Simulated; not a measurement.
The step of the vacuum level across the slab (top less bottom) in a series of structures.

Cell A: a slab of TaN (rock salt, Fm-3m) cut along (100), 41 atoms, square cell of 6.25 Å (39.0 Å²), symmetry Pmm2 within 0.02 Å, 10.6 Å thick under 16 Å of vacuum, in-plane vectors held at the crystal's; planes from bottom to top: Ta4N4 × 5 | O; added, foreign or displaced atoms, above the top plane: O bound to 2 Ta at 2.02 Å; partly filled levels (a metallic host or states in the gap) with PBE; spin state with PBE: run without spin, k-point mesh 4×4×1.
```
CELL_PARAMETERS angstrom
      6.24692     0.00000     0.00000
      0.00000     6.24692     0.00000
      0.00000     0.00000    26.31439
ATOMIC_POSITIONS crystal
  Ta 0.99797 0.00688 0.31016
  Ta 0.99797 0.49312 0.31016
  N  0.24634 0.25000 0.29331
  N  0.24718 0.75000 0.30211
  Ta 0.49774 0.01332 0.31008
  Ta 0.49774 0.48668 0.31008
  N  0.74940 0.25000 0.29341
  N  0.74874 0.75000 0.30219
  N  0.99804 0.02545 0.38829
  Ta 0.26901 0.25000 0.38447
  N  0.99804 0.47455 0.38829
  Ta 0.22450 0.75000 0.38860
  N  0.49806 0.97337 0.39020
  Ta 0.72698 0.25000 0.38456
  N  0.49806 0.52663 0.39020
  Ta 0.77155 0.75000 0.38861
  Ta 0.99799 0.97994 0.47131
  Ta 0.99799 0.52006 0.47131
  N  0.22946 0.25000 0.46634
  N  0.26603 0.75000 0.47499
  Ta 0.49787 0.01736 0.47390
  Ta 0.49787 0.48264 0.47390
  N  0.76647 0.25000 0.46643
  N  0.72990 0.75000 0.47501
  N  0.99800 0.01940 0.55295
  Ta 0.26793 0.25000 0.54978
  N  0.99800 0.48060 0.55295
  Ta 0.24025 0.75000 0.56019
  N  0.49800 0.98606 0.56192
  Ta 0.72798 0.25000 0.54986
  N  0.49800 0.51394 0.56192
  Ta 0.75584 0.75000 0.56017
  Ta 0.99799 0.98148 0.63203
  Ta 0.99799 0.51852 0.63203
  N  0.22488 0.25000 0.63026
  N  0.25965 0.75000 0.65111
  Ta 0.49794 0.01782 0.64442
  Ta 0.49794 0.48218 0.64442
  N  0.77120 0.25000 0.63032
  N  0.73631 0.75000 0.65109
  O  0.49787 0.25000 0.69784
```

Cell B: a slab of TaN (rock salt, Fm-3m) cut along (100), 21 atoms, square cell of 4.42 Å (19.5 Å²), symmetry Cmm2 within 0.02 Å, 10.6 Å thick under 16 Å of vacuum, in-plane vectors held at the crystal's; planes from bottom to top: Ta2N2 × 5 | O; added, foreign or displaced atoms, above the top plane: O bound to 2 Ta at 2.00 Å; partly filled levels (a metallic host or states in the gap) with PBE; spin state with PBE: run without spin, k-point mesh 7×7×1.
```
CELL_PARAMETERS angstrom
      4.41724     0.00000     0.00000
      0.00000     4.41724     0.00000
      0.00000     0.00000    26.31439
ATOMIC_POSITIONS crystal
  N  0.99392 0.50608 0.29500
  Ta 0.99779 0.00587 0.30982
  Ta 0.49413 0.50221 0.30982
  N  0.49803 0.00197 0.29502
  Ta 0.01609 0.48391 0.38473
  N  0.97429 0.98222 0.39000
  Ta 0.47593 0.02407 0.38477
  N  0.51778 0.52571 0.39000
  N  0.00675 0.49325 0.46745
  Ta 0.98640 0.99440 0.47625
  Ta 0.50560 0.51360 0.47625
  N  0.48523 0.01477 0.46751
  Ta 0.96825 0.53175 0.55336
  N  0.02117 0.02913 0.56165
  Ta 0.52376 0.97624 0.55347
  N  0.47087 0.47883 0.56165
  N  0.96247 0.53753 0.63532
  Ta 0.02397 0.03162 0.64379
  Ta 0.46838 0.47603 0.64379
  N  0.52993 0.97007 0.63544
  O  0.24593 0.25407 0.69849
```

Cell C: a slab of TaN (rock salt, Fm-3m) cut along (100), 11 atoms, square cell of 3.12 Å (9.8 Å²), symmetry Pmm2 within 0.02 Å, 10.9 Å thick under 15 Å of vacuum, in-plane vectors held at the crystal's; planes from bottom to top: TaN × 4 | N | Ta | O; added, foreign or displaced atoms, above the top plane: O bound to 2 Ta at 1.98 Å; partly filled levels (a metallic host or states in the gap) with PBE; spin state with PBE: run without spin, k-point mesh 10×10×1.
```
CELL_PARAMETERS angstrom
      3.12346     0.00000     0.00000
      0.00000     3.12346     0.00000
      0.00000     0.00000    26.31439
ATOMIC_POSITIONS crystal
  Ta 0.98520 0.00000 0.30594
  N  0.48520 0.50000 0.29143
  N  0.98496 0.00000 0.38723
  Ta 0.48499 0.50000 0.38052
  Ta 0.98487 0.00000 0.47483
  N  0.48487 0.50000 0.46433
  N  0.98470 0.00000 0.56150
  Ta 0.48471 0.50000 0.55252
  Ta 0.98461 0.00000 0.65919
  N  0.48461 0.50000 0.63160
  O  0.98460 0.50000 0.70569
```

Plane-wave PAW calculations with the program, its default PAW set, cutoff 420 eV, 500 eV for r2SCAN. The structures are at rest with PBE, within the held lattices; other levels are single points on them. HSE06 runs on coarser k-point meshes. Some cells are metallic or hold partly filled levels, where a hybrid on a coarse mesh is less sure. Neutral cells; Fermi-Dirac smearing of at most 0.05 eV in the solids, energies taken to zero width. The lattices are those relaxed with PBE, so at other levels the solids can be strained, which adds to the spread. Larger cells are relaxed from a start prepared with the learned potential CHGNet, on a coarser mesh till forces fall under 0.03 eV/Å, which some starts already meet. Cells are local rest points, mostly with their start's symmetry. The runs are scalar-relativistic, without spin-orbit coupling. No correction for cell size. A dispersion term ran beside these levels; it doesn't touch the electrons. The step measures the slab's dipole per area along the normal.

Task: What does HSE06 give for the step of the vacuum level across the slab (top less bottom) of each cell (eV)?

Result: 
```csv
cell,HSE06
A,1.22
B,1.71
C,3.15
```

With HSE06 the value is lowest for A and highest for C.

Task: And at the other levels?

Result: 
```
system   PBE  r2SCAN
------  ----  ------
A       1.10    1.18
B       1.65    1.76
C       2.97    3.16
```

With PBE the value is lowest for A and highest for C. With r2SCAN the value is lowest for A and highest for C.
